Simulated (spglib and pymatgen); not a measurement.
# ErNiP: a form to analyse

ErNiP: hexagonal, a = 3.8502 Å, b = 3.8502 Å, c = 15.2306 Å, α = 90.00°, β = 90.00°, γ = 120.00°.

### Question
Give the spacings of the planes (-1 3 3) and (321) and the angle between them.

### Answer
d(-1 3 3) = 1.223 Å, d(321) = 0.764 Å, angle between normals 56.1°; both lie in the zone [-3 10 -11].

### Question
Compute d for (2 1 -2) and (203) and their interplanar angle.

### Answer
d(2 1 -2) = 1.243 Å, d(203) = 1.584 Å, angle between normals 33.4°; both lie in the zone [3 -10 -2].

### Question
Give the spacings of the planes (101) and (2 -1 1) and the angle between them.

### Answer
d(101) = 3.257 Å, d(2 -1 1) = 1.910 Å, angle between normals 30.0°; both lie in the zone [1 1 -1].

Structure: Materials Project mp-1103423, relaxed with DFT. By spglib and pymatgen, symprec 0.01 Å.
